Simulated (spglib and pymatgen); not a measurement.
SmGePd in Pnma

```cif
data_Ge12Pd12Sm12
_chemical_formula_sum 'Sm12 Ge12 Pd12'
_space_group_name_H-M_alt 'Pnma'
_space_group_IT_number 62
_space_group_name_Hall '-P 2ac 2n'
_cell_length_a 21.53013
_cell_length_b 4.44583
_cell_length_c 7.63380
_cell_angle_alpha 90.000
_cell_angle_beta 90.000
_cell_angle_gamma 90.000
loop_
_atom_site_label
_atom_site_type_symbol
_atom_site_symmetry_multiplicity
_atom_site_Wyckoff_symbol
_atom_site_fract_x
_atom_site_fract_y
_atom_site_fract_z
_atom_site_occupancy
Sm1 Sm 4 c 0.16700 0.75000 0.20930 1
Sm2 Sm 4 c 0.16600 0.25000 0.79090 1
Sm3 Sm 4 c 0.00120 0.25000 0.71670 1
Ge1 Ge 4 c 0.07290 0.25000 0.09150 1
Ge2 Ge 4 c 0.26900 0.25000 0.08630 1
Ge3 Ge 4 c 0.39730 0.25000 0.08750 1
Pd1 Pd 4 c 0.23730 0.25000 0.41770 1
Pd2 Pd 4 c 0.43590 0.25000 0.41700 1
Pd3 Pd 4 c 0.09360 0.25000 0.42170 1
```

Question: How many optical modes are there at Γ, of which symmetry, and which show in IR and Raman spectra?

Answer: Point group mmm, 36 atoms in the primitive cell, 108 modes. Γ = 18Ag + 9B1g + 18B2g + 9B3g + 9Au + 18B1u + 9B2u + 18B3u. Acoustic: B1u + B2u + B3u. IR active: 17B1u + 8B2u + 17B3u. Raman active: 18Ag + 9B1g + 18B2g + 9B3g. Silent: 9Au. (Labels as in phonopy's character tables, standard setting.)

Structure: Materials Project mp-1208689, relaxed with DFT. By spglib and pymatgen, symprec 0.01 Å.
